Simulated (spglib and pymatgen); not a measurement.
**ScRe₂: one structure**

Here is the system:

```cif
data_Re8Sc4
_chemical_formula_sum 'Sc4 Re8'
_space_group_name_H-M_alt 'P 1'
_space_group_IT_number 1
_cell_length_a 5.28014
_cell_length_b 5.28014
_cell_length_c 8.57513
_cell_angle_alpha 90.000
_cell_angle_beta 90.000
_cell_angle_gamma 120.000
loop_
_space_group_symop_operation_xyz
  'x, y, z'
loop_
_atom_site_label
_atom_site_type_symbol
_atom_site_fract_x
_atom_site_fract_y
_atom_site_fract_z
_atom_site_occupancy
Sc1 Sc 0.33333 0.66667 0.43746 1
Sc2 Sc 0.66667 0.33333 0.56254 1
Sc3 Sc 0.66667 0.33333 0.93746 1
Sc4 Sc 0.33333 0.66667 0.06254 1
Re1 Re 0.65661 0.82830 0.75000 1
Re2 Re 0.34339 0.17170 0.25000 1
Re3 Re 0.82830 0.65661 0.25000 1
Re4 Re 0.17170 0.34339 0.75000 1
Re5 Re 0.17170 0.82830 0.75000 1
Re6 Re 0.82830 0.17170 0.25000 1
Re7 Re 0.00000 0.00000 0.50000 1
Re8 Re 0.00000 0.00000 0.00000 1
```

Determine the space group and list the independent atoms.

Hexagonal, point group 6/mmm, Pearson symbol hP12; the primitive cell holds 12 atoms. Sites, in one of the equivalent choices of origin:

Space group P6₃/mmc (No. 194); a = b = 5.2801 Å, c = 8.5751 Å, α = β = 90.00°, γ = 120.00°

```
atom  site  symmetry       x       y       z
----  ----  --------  ------  ------  ------
Sc      4f       3m.  0.3333  0.6667  0.0625
Re      6h       mm2  0.3434  0.1717  0.2500
Re      2a      -3m.  0.0000  0.0000  0.0000
```

Structure: Materials Project mp-11557, relaxed with DFT. Worked out with spglib and pymatgen to 0.01 Å.
